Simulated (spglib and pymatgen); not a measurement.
CsPSe6: a form to analyse

CsPSe6: monoclinic, a = 7.0349 Å, b = 12.9501 Å, c = 13.2432 Å, α = 90.00°, β = 120.44°, γ = 90.00°.

**Question.** Compute d for (121) and (0 -1 1) and their interplanar angle.

**Answer.** d(121) = 3.693 Å, d(0 -1 1) = 8.564 Å, angle between normals 84.4°; both lie in the zone [3 -1 -1].

**Question.** Compute d for (323) and (332) and their interplanar angle.

**Answer.** d(323) = 1.460 Å, d(332) = 1.549 Å, angle between normals 9.5°; both lie in the zone [-5 3 3].

**Question.** Compute d for (2 1 -1) and (2 -2 3) and their interplanar angle.

**Answer.** d(2 1 -1) = 3.277 Å, d(2 -2 3) = 1.859 Å, angle between normals 51.1°; both lie in the zone [1 -8 -6].

Structure: Materials Project mp-1225967, relaxed with DFT. By spglib and pymatgen, symprec 0.01 Å.
